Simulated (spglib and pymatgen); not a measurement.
```yaml
crystal:
  lattice:
    - [14.03014, 0.00000, 0.00000]
    - [-7.01507, 12.15046, 0.00000]
    - [0.00000, 0.00000, 7.02979]
  atoms:
    - { symbol: Rb, position: [0.66861, 0.00000, 0.29535] }
    - { symbol: Rb, position: [0.66861, 0.66861, 0.79535] }
    - { symbol: Rb, position: [0.00000, 0.66861, 0.29535] }
    - { symbol: Rb, position: [0.33139, 0.00000, 0.79535] }
    - { symbol: Rb, position: [0.33139, 0.33139, 0.29535] }
    - { symbol: Rb, position: [0.00000, 0.33139, 0.79535] }
    - { symbol: V, position: [0.66667, 0.33333, 0.59538] }
    - { symbol: V, position: [0.33333, 0.66667, 0.09538] }
    - { symbol: V, position: [0.33333, 0.66667, 0.59538] }
    - { symbol: V, position: [0.66667, 0.33333, 0.09538] }
    - { symbol: V, position: [0.00000, 0.00000, 0.49975] }
    - { symbol: V, position: [0.00000, 0.00000, 0.99975] }
    - { symbol: I, position: [0.83990, 0.83990, 0.24794] }
    - { symbol: I, position: [0.00000, 0.83990, 0.74794] }
    - { symbol: I, position: [0.16010, 0.00000, 0.24794] }
    - { symbol: I, position: [0.16010, 0.16010, 0.74794] }
    - { symbol: I, position: [0.00000, 0.16010, 0.24794] }
    - { symbol: I, position: [0.83990, 0.00000, 0.74794] }
    - { symbol: I, position: [0.33244, 0.82640, 0.34660] }
    - { symbol: I, position: [0.50604, 0.33244, 0.84660] }
    - { symbol: I, position: [0.17360, 0.50604, 0.34660] }
    - { symbol: I, position: [0.66756, 0.17360, 0.84660] }
    - { symbol: I, position: [0.49396, 0.66756, 0.34660] }
    - { symbol: I, position: [0.82640, 0.49396, 0.84660] }
    - { symbol: I, position: [0.82640, 0.33244, 0.34660] }
    - { symbol: I, position: [0.33244, 0.50604, 0.84660] }
    - { symbol: I, position: [0.50604, 0.17360, 0.34660] }
    - { symbol: I, position: [0.17360, 0.66756, 0.84660] }
    - { symbol: I, position: [0.66756, 0.49396, 0.34660] }
    - { symbol: I, position: [0.49396, 0.82640, 0.84660] }
```

Task: Write the same structure as an XYZ file.

Result: 
```xyz
30
Lattice="14.0301 0.0000 0.0000 -7.0151 12.1505 0.0000 0.0000 0.0000 7.0298" Properties=species:S:1:pos:R:3 pbc="T T T"
Rb     9.3807     0.0000     2.0762
Rb     4.6903     8.1239     5.5911
Rb    -4.6903     8.1239     2.0762
Rb     4.6494     0.0000     5.5911
Rb     2.3247     4.0265     2.0762
Rb    -2.3247     4.0265     5.5911
V      7.0151     4.0502     4.1854
V      0.0000     8.1003     0.6705
V      0.0000     8.1003     4.1854
V      7.0151     4.0502     0.6705
V      0.0000     0.0000     3.5131
V      0.0000     0.0000     7.0280
I      5.8920    10.2052     1.7430
I     -5.8920    10.2052     5.2579
I      2.2462     0.0000     1.7430
I      1.1231     1.9453     5.2579
I     -1.1231     1.9453     1.7430
I     11.7839     0.0000     5.2579
I     -1.1331    10.0411     2.4365
I      4.7677     4.0393     5.9514
I     -1.1143     6.1486     2.4365
I      8.1481     2.1093     5.9514
I      2.2473     8.1112     2.4365
I      8.1293     6.0018     5.9514
I      9.2624     4.0393     2.4365
I      1.1143     6.1486     5.9514
I      5.8820     2.1093     2.4365
I     -2.2473     8.1112     5.9514
I      5.9008     6.0018     2.4365
I      1.1331    10.0411     5.9514
```

Structure: Materials Project mp-672346, relaxed with DFT. (spglib and pymatgen; tolerance 0.01 Å.)
